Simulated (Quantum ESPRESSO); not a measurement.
## Input and output of a self-consistent single point for MoN2 (P1, 6 atoms in the cell) (Quantum ESPRESSO)

Method of the run: PBEsol, GBRV 1.5 ultrasoft (PBESOL) pseudopotentials (plane waves; Quantum ESPRESSO 7.5).

Input:

```fortran
&CONTROL
    calculation = 'scf'
    prefix = 'MoN2'
    outdir = './work'
    pseudo_dir = './'
    tprnfor = .true.
    tstress = .true.
/
&SYSTEM
    ibrav = 0
    nat = 6
    ntyp = 2
    ecutwfc = 40
    ecutrho = 320
    occupations = 'smearing'
    smearing = 'mp'
    degauss = 0.0036749
/
&ELECTRONS
    conv_thr = 1.0d-10
    mixing_beta = 0.7
/
ATOMIC_SPECIES
Mo    95.9500  mo_pbesol_v1.uspp.F.UPF
N     14.0070  n_pbesol_v1.2.uspp.F.UPF
ATOMIC_POSITIONS {alat}
Mo    0.4944690000    0.5248110000    0.0075843317
Mo    0.0011540000   -0.0137590000   -0.0040715819
N     0.8898940000    0.3860590000    0.3264018594
N     0.1133990000    0.6235990000    0.3227497198
N     0.5981820000    0.8660680000    0.3031746845
N     0.4029020000    0.1132220000    0.3171270288
K_POINTS {automatic}
5 5 8  0 0 0
CELL_PARAMETERS {angstrom}
   4.3480500000     0.0000000000     0.0000000000
   0.0000000000     4.3480500000     0.0000000000
   0.0000000000     0.0000000000     2.7674600000
```

The program printed (abridged):

```
     G-vector sticks info
     --------------------
     sticks:   dense  smooth     PW     G-vecs:    dense   smooth      PW
     Sum        1725     861    277                34177    12113    2095

     bravais-lattice index     =            0
     lattice parameter (alat)  =       8.2166  a.u.
     unit-cell volume          =     353.0750 (a.u.)^3
     number of atoms/cell      =            6
     number of atomic types    =            2
     number of electrons       =        48.00
     number of Kohn-Sham states=           29
     kinetic-energy cutoff     =      40.0000  Ry
     charge density cutoff     =     320.0000  Ry
     scf convergence threshold =      1.0E-10
     mixing beta               =       0.7000
     number of iterations used =            8  plain     mixing
     Exchange-correlation= SLA  PW   PSX  PSC
                           (   1   4  10   8   0   0   0)

     crystal axes: (cart. coord. in units of alat)
               a(1) = (   1.000000   0.000000   0.000000 )
               a(2) = (   0.000000   1.000000   0.000000 )
               a(3) = (   0.000000   0.000000   0.636483 )

     reciprocal axes: (cart. coord. in units 2 pi/alat)
               b(1) = (  1.000000  0.000000  0.000000 )
               b(2) = (  0.000000  1.000000  0.000000 )
               b(3) = (  0.000000  0.000000  1.571134 )

     ./mo_pbesol_v1.uspp.F.UPF
     Pseudo is Ultrasoft + core correction, Zval = 14.0
     Using radial grid of  889 points,  6 beta functions with:
     Q(r) pseudized with  6 coefficients,  rinner =    1.000   1.000   1.000
                                                       1.000   1.000

     ./n_pbesol_v1.2.uspp.F.UPF
     Pseudo is Ultrasoft + core correction, Zval =  5.0
     Using radial grid of  729 points,  4 beta functions with:
     Q(r) pseudized with  8 coefficients,  rinner =    0.900   0.900   0.900

     atomic species   valence    mass     pseudopotential
     Mo               14.00    95.95000     Mo( 1.00)
     N                 5.00    14.00700     N ( 1.00)

     No symmetry found

   Cartesian axes

     site n.     atom                  positions (alat units)
         1        Mo     tau(   1) = (   0.4944690   0.5248110   0.0075843  )
         2        Mo     tau(   2) = (   0.0011540  -0.0137590  -0.0040716  )
         3        N      tau(   3) = (   0.8898940   0.3860590   0.3264019  )
         4        N      tau(   4) = (   0.1133990   0.6235990   0.3227497  )
         5        N      tau(   5) = (   0.5981820   0.8660680   0.3031747  )
         6        N      tau(   6) = (   0.4029020   0.1132220   0.3171270  )

     number of k points=   101  Methfessel-Paxton smearing, width (Ry)=  0.0037

     Number of k-points >= 100: set verbosity='high' to print them.

     Dense  grid:    34177 G-vectors     FFT dimensions: (  48,  48,  30)

     Smooth grid:    12113 G-vectors     FFT dimensions: (  36,  36,  24)

     Initial potential from superposition of free atoms

     starting charge      47.9980, renormalised to      48.0000

     Self-consistent Calculation

     iteration #  1     ecut=    40.00 Ry     beta= 0.70
     Davidson diagonalization with overlap
     ethr =  1.00E-02,  avg # of iterations =  2.0

     negative rho (up, down):  4.168E-05 0.000E+00

     total energy              =    -358.51006826 Ry
     estimated scf accuracy    <       0.99681562 Ry

     iteration #  2     ecut=    40.00 Ry     beta= 0.70
     Davidson diagonalization with overlap
     ethr =  2.08E-03,  avg # of iterations =  4.7

     total energy              =    -357.99866687 Ry
     estimated scf accuracy    <       6.62256777 Ry

     iteration #  3     ecut=    40.00 Ry     beta= 0.70
     Davidson diagonalization with overlap
     ethr =  2.08E-03,  avg # of iterations =  4.3

     total energy              =    -359.03558795 Ry
     estimated scf accuracy    <       0.15911915 Ry

   [... 11 blocks of this kind left out ...]

     iteration # 15     ecut=    40.00 Ry     beta= 0.70
     Davidson diagonalization with overlap
     ethr =  3.08E-12,  avg # of iterations =  1.5

     total energy              =    -359.06938266 Ry
     estimated scf accuracy    <          9.1E-10 Ry

     iteration # 16     ecut=    40.00 Ry     beta= 0.70
     Davidson diagonalization with overlap
     ethr =  1.90E-12,  avg # of iterations =  2.1

     End of self-consistent calculation

     Number of k-points >= 100: set verbosity='high' to print the bands.

     the Fermi energy is    18.9387 ev

!    total energy              =    -359.06938266 Ry
     estimated scf accuracy    <          2.0E-11 Ry
     smearing contrib. (-TS)   =       0.00000207 Ry
     internal energy E=F+TS    =    -359.06938474 Ry

     The total energy is F=E-TS. E is the sum of the following terms:
     one-electron contribution =     -21.14335217 Ry
     hartree contribution      =      44.29855004 Ry
     xc contribution           =     -59.76237942 Ry
     ewald contribution        =    -322.46220320 Ry

     convergence has been achieved in  16 iterations

     Forces acting on atoms (cartesian axes, Ry/au):

     atom    1 type  1   force =     0.03087745   -0.08788484   -0.01872815
     atom    2 type  1   force =     0.03591843    0.04137811    0.00435736
     atom    3 type  2   force =     0.00094299    0.01386046   -0.00697281
     atom    4 type  2   force =    -0.03349853   -0.06683586    0.00209931
     atom    5 type  2   force =     0.04398728    0.09871643    0.03543655
     atom    6 type  2   force =    -0.07822762    0.00076570   -0.01619225

     Total force =     0.192879     Total SCF correction =     0.000013

          total   stress  (Ry/bohr**3)                   (kbar)     P=     -109.76
  -0.00064411  -0.00000921   0.00005338          -94.75       -1.36        7.85
  -0.00000921  -0.00086017   0.00021624           -1.36     -126.54       31.81
   0.00005338   0.00021624  -0.00073419            7.85       31.81     -108.00

   JOB DONE.
```

The run converged in 16 iterations.

The starting cell comes from a database of computed structures (which also holds hypothetical and non-ambient phases and stackings), without a prior relaxation at this level. Its atoms were displaced at random from the sites of space group no. 127. Spin polarisation is off. With a pressure of about -11 GPa the cell is away from its equilibrium volume at this level. Forces in this geometry exceed 1 eV/Å.

Cost on one core of a shared machine: roughly 3 min.
